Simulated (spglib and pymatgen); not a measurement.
## Er(SiIr)$_{2}$ in I4/mmm

Space group I4/mmm (No. 139); a = b = 4.055 Å, c = 9.857 Å, α = β = γ = 90.00°

| atom | site | symmetry | x | y | z |
|---|---|---|---|---|---|
| Er | 2a | 4/mmm | 0.0000 | 0.0000 | 0.0000 |
| Si | 4e | 4mm | 0.0000 | 0.0000 | 0.3791 |
| Ir | 4d | -4m2 | 0.0000 | 0.5000 | 0.2500 |

The cell is strained by +3 % along [001]; perpendicular directions and fractional coordinates are kept.

Task: Which space group has the crystal after this change?

Result: Tetragonal, point group 4/mmm (order 16, from 16), Pearson symbol tI10. Geometry alone; nothing is said of energy. Sites in one of the equivalent settings:

Space group I4/mmm (No. 139); a = b = 4.055 Å, c = 10.152 Å, α = β = γ = 90.00°

```json
[
 {"atom": "Er", "site": "2a", "symmetry": "4/mmm", "x": "0.0000", "y": "0.0000", "z": "0.0000"},
 {"atom": "Si", "site": "4e", "symmetry": "4mm", "x": "0.0000", "y": "0.0000", "z": "0.3791"},
 {"atom": "Ir", "site": "4d", "symmetry": "-4m2", "x": "0.0000", "y": "0.5000", "z": "0.2500"}
]
```

Coordinates from mp-3907 of the Materials Project (computed, not measured). Worked out with spglib and pymatgen to 0.01 Å.
